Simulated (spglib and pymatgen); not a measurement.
```
CELL_PARAMETERS angstrom
      4.89261     0.00000     0.00000
     -2.44631     4.23712     0.00000
      0.00000     0.00000     6.16142
ATOMIC_POSITIONS crystal
  Sc 0.00000 0.00000 0.00000
  Sc 0.00000 0.00000 0.50000
  Sc 0.33333 0.66667 0.75000
  Sc 0.66667 0.33333 0.25000
  Al 0.33333 0.66667 0.25000
  Al 0.66667 0.33333 0.75000
```

Give the reciprocal lattice vectors (with 2π) and the volume of the Brillouin zone.

rows in 1/Å:
```
1.2842  0.7414  0.0000
0.0000  1.4829  0.0000
0.0000  0.0000  1.0198
```

Zone volume 1.942 Å⁻³.

Reduce the Γ-centred 8×8×6 Monkhorst–Pack mesh by symmetry and time reversal: how many points are left?

40 of 384.

Give a standard band path and its points in this reciprocal basis.

Several could match; the one computed here: the path of Hinuma et al. (seekpath, lattice type hP2): Γ–M, M–K, K–Γ, Γ–A, A–L, L–H, H–A, L–M, H–K.

```
point      k1      k2      k3
-----  ------  ------  ------
Γ      0.0000  0.0000  0.0000
M      0.5000  0.0000  0.0000
K      0.3333  0.3333  0.0000
A      0.0000  0.0000  0.5000
L      0.5000  0.0000  0.5000
H      0.3333  0.3333  0.5000
```

Structure: Materials Project mp-11220, relaxed with DFT. Analysis: spglib and pymatgen, 0.01 Å.
